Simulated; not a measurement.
We look at the energy of the reaction as written. Reaction: cell B → cell A. A negative value means that the right-hand side lies lower.

Cell A: a sheet of composition MoSeS, 3 atoms, hexagonal cell of 3.22 Å (9.0 Å²), symmetry P3m1 within 0.02 Å, 3.3 Å thick under 16 Å of vacuum, in-plane vectors relaxed; planes from bottom to top: Se | Mo | S, its two faces unlike (dipole correction applied); a model cell; spin state with PBE: run without spin, k-point mesh 12×12×1.
```yaml
crystal:
  lattice:
    - [3.22342, 0.00000, 0.00000]
    - [-1.61171, 2.79157, 0.00000]
    - [0.00000, 0.00000, 19.25774]
  atoms:
    - { symbol: Mo, position: [0.33333, 0.66667, 0.50586] }
    - { symbol: S, position: [0.66667, 0.33333, 0.58598] }
    - { symbol: Se, position: [0.00000, 0.00000, 0.41329] }
```

Cell B: a sheet of composition MoSeS, 3 atoms, hexagonal cell of 3.25 Å (9.2 Å²), symmetry P3m1 within 0.02 Å, 3.2 Å thick under 16 Å of vacuum, in-plane vectors relaxed; planes from bottom to top: Se | Mo | S, its two faces unlike (dipole correction applied); a model cell; spin state with PBE: run without spin, k-point mesh 12×12×1.
```
CELL_PARAMETERS angstrom
      3.25104     0.00000     0.00000
     -1.62552     2.81549     0.00000
      0.00000     0.00000    19.22432
ATOMIC_POSITIONS crystal
  Mo 0.33333 0.66667 0.50479
  S  0.66667 0.33333 0.58428
  Se 0.66667 0.33333 0.41612
```

Computed with an electronic-structure code (plane waves, PAW), the program's default PAW set, cutoff 420 eV, 500 eV for r2SCAN. The structures are at rest with PBE; other levels are single points on them. HSE06 runs on coarser k-point meshes, mended by the PBE difference between the two meshes. Neutral cells; Fermi-Dirac smearing of at most 0.05 eV in the solids, energies taken to zero width. The lattices are those relaxed with PBE, so at other levels the solids can be strained, which adds to the spread. A dispersion term (D3(BJ), or D4 for r2SCAN) was computed beside these levels and is taken off wherever the name lacks it. Nuclei at rest; no vibrational terms. No Hubbard U is applied. Cell A has symmetry P3m1 within 0.02 Å and got no random move, so less symmetric positions, which may lie lower, weren't tried. Cell B has symmetry P3m1 within 0.02 Å and got no random move, so less symmetric positions, which may lie lower, weren't tried.

Task: What value does HSE06 give?

Result: 0.96 eV, for cell B → cell A.

Task: What do the other levels give, and how wide is the spread?

Result: 
```tsv
Method	value (eV)	less HSE06
PBE	0.74	-0.22
r2SCAN	0.82	-0.14
```

The levels shown span 0.22 eV, from PBE (0.74) to HSE06 (0.96).

The program is a quantum-chemistry and plane-wave code.
